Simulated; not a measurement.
Bond stretch in Al2, triplet.

- CASSCF(6,8)/aug-cc-pVDZ

The active space was taken from AVAS on the full valence shells. The lowest solution found at each distance is kept, so the active orbitals can change their character along the curve. Natural occupation numbers of the active orbitals:

```json
[
 {"R / Å": "2.63", "occupations": "1.95 1.88 1.00 0.98 0.06 0.05 0.05 0.03"},
 {"R / Å": "2.73", "occupations": "1.95 1.88 1.00 0.98 0.06 0.05 0.05 0.03"},
 {"R / Å": "2.81", "occupations": "1.95 1.88 1.00 0.98 0.05 0.05 0.05 0.04"},
 {"R / Å": "2.87", "occupations": "1.95 1.88 0.99 0.98 0.05 0.05 0.05 0.04"},
 {"R / Å": "3.07", "occupations": "1.94 1.89 0.99 0.98 0.06 0.05 0.05 0.04"},
 {"R / Å": "3.15", "occupations": "1.94 1.89 0.99 0.97 0.06 0.05 0.05 0.05"},
 {"R / Å": "3.36", "occupations": "1.94 1.90 0.97 0.97 0.07 0.06 0.05 0.05"},
 {"R / Å": "3.65", "occupations": "1.93 1.90 0.95 0.94 0.09 0.08 0.05 0.05"},
 {"R / Å": "4.17", "occupations": "1.93 1.91 0.88 0.88 0.16 0.15 0.05 0.05"},
 {"R / Å": "4.51", "occupations": "1.92 1.91 0.82 0.82 0.22 0.21 0.05 0.05"}
]
```

The scan ran from 2.15 to 8.36 Å; beyond the distances shown full CI changes its symmetry label.
